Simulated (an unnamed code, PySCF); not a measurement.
Potential energy curve for SiF, doublet.

Levels: UKS-M06-2X/6-31G* = unrestricted M06-2X/6-31G*, spherical d in PySCF 2.14.0; UCCSD(T) = CCSD(T) on UHF/cc-pVQZ, frozen core run with the unnamed code.

Energies relative to the lowest point of each curve near equilibrium, in kcal/mol:

```tsv
R / Å	UKS-M06-2X/6-31G*
1.29	81.0
1.38	35.1
1.49	8.1
1.57	1.0
1.61	0.0
1.86	15.2
2.16	49.3
2.90	116.2
3.20	127.5
3.58	135.8
4.37	143.1
6.44	144.6
```

Problem. Estimate the UCCSD(T) values at these points.

Solution. 1.29: 73.3; 1.38: 30.7; 1.49: 6.6; 1.57: 0.6; 1.61: 0.0; 1.86: 14.1; 2.16: 44.2; 2.90: 109.3; 3.20: 125.3; 3.58: 134.9; 4.37: 138.8; 6.44: 139.0 (kcal/mol).

The unrestricted determinant behind UKS-M06-2X/6-31G*, UCCSD(T) is spin-contaminated at 2.69 to 6.44 Å (<S²> up to 1.8, against 0.75 for a pure doublet).
